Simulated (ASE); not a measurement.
Pair distribution function (Al-N) of AlN (zinc blende; a metastable form), cell Al32N32, started from the crystal [in the run: it stayed crystalline; mean temperature 293 K (target 300 K); density 3.18 g/cm³], from MD at 293 K. Level of theory: the machine-learned potential CHGNet 0.3.0 run with ASE. Volume per atom 10.69 Å³, mean pressure 0.0 GPa. 

```
r (Å) | g(r)
     1.14 |  0.00
     1.18 |  0.00
     1.22 |  0.00
     1.26 |  0.00
     1.30 |  0.00
     1.34 |  0.00
     1.38 |  0.00
     1.42 |  0.00
     1.46 |  0.00
     1.50 |  0.00
     1.54 |  0.00
     1.58 |  0.00
     1.62 |  0.00
     1.66 |  0.00
     1.70 |  0.00
     1.74 |  0.04
     1.78 | # 0.50
     1.82 | ######## 3.63
     1.86 | ###################### 10.3
     1.90 | ############################## 14.0
     1.94 | ####################### 11.0
     1.98 | ########### 5.27
     2.02 | ### 1.57
     2.06 | # 0.33
     2.10 |  0.04
     2.14 |  0.01
     2.18 |  0.00
     2.22 |  0.00
     2.26 |  0.00
     2.30 |  0.00
     2.34 |  0.00
     2.38 |  0.00
     2.42 |  0.00
     2.46 |  0.00
     2.50 |  0.00
     2.54 |  0.00
     2.58 |  0.00
     2.62 |  0.00
     2.66 |  0.00
     2.70 |  0.00
     2.74 |  0.00
     2.78 |  0.00
     2.82 |  0.00
     2.86 |  0.00
     2.90 |  0.00
     2.94 |  0.00
     2.98 |  0.00
     3.02 |  0.00
     3.06 |  0.00
     3.10 |  0.00
     3.14 |  0.00
     3.18 |  0.00
     3.22 |  0.00
     3.26 |  0.00
     3.30 |  0.00
     3.34 |  0.01
     3.38 |  0.03
     3.42 |  0.14
     3.46 | # 0.49
     3.50 | ### 1.27
     3.54 | ###### 3.00
     3.58 | ########### 5.16
     3.62 | ############### 6.87
     3.66 | ################ 7.54
     3.70 | ############## 6.33
     3.74 | ######### 4.14
     3.78 | ##### 2.14
     3.82 | ## 0.81
     3.86 | # 0.26
     3.90 |  0.06
     3.94 |  0.01
     3.98 |  0.00
     4.02 |  0.00
     4.06 |  0.00
     4.10 |  0.00
     4.14 |  0.00
     4.18 |  0.00
     4.22 |  0.00
     4.26 |  0.00
     4.30 |  0.00
     4.34 |  0.00
     4.38 |  0.00
```

State where the first shell ends and the number of neighbours in it.

g is nil from 2.2 to 3.3 Å, so any cut there serves; 4.0 N round each Al and 4.0 Al round each N in the shell, from n = 4πρ∫r²g(r)dr.
